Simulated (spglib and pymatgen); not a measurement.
Space group Pnma (No. 62); a = 6.3460 Å, b = 4.3434 Å, c = 7.5251 Å, α = β = γ = 90.00°

| atom | site | symmetry | x | y | z |
|---|---|---|---|---|---|
| Sc | 4c | .m. | 0.0095 | 0.2500 | 0.7103 |
| Ga | 4c | .m. | 0.1890 | 0.2500 | 0.0790 |
| Pt | 4c | .m. | 0.2668 | 0.2500 | 0.4086 |

Question: Which reflections appear in the electron diffraction pattern down [1 -1 0]?

Answer: one of each Friedel pair, out to 0.69 1/Å (kinematic intensities, thin crystal, no double diffraction; above 0.5 % of the strongest):

| hkl | g (1/Å) | d (Å) | I (%) |
|---|---|---|---|
| 002 | 0.266 | 3.763 | 8.1 |
| 111 | 0.309 | 3.236 | 31 |
| 1 1 -1 | 0.309 | 3.236 | 31 |
| 112 | 0.385 | 2.595 | 39 |
| 1 1 -2 | 0.385 | 2.595 | 39 |
| 113 | 0.487 | 2.055 | 4.9 |
| 1 1 -3 | 0.487 | 2.055 | 4.9 |
| 004 | 0.532 | 1.881 | 38 |
| 220 | 0.558 | 1.792 | 72 |
| 114 | 0.600 | 1.666 | 1.2 |
| 1 1 -4 | 0.600 | 1.666 | 1.2 |
| 222 | 0.618 | 1.618 | 73 |
| 2 2 -2 | 0.618 | 1.618 | 73 |
| 223 | 0.686 | 1.458 | 1.8 |
| 2 2 -3 | 0.686 | 1.458 | 1.8 |

Coordinates from mp-1102184 of the Materials Project (computed, not measured). Worked out with spglib and pymatgen to 0.01 Å.
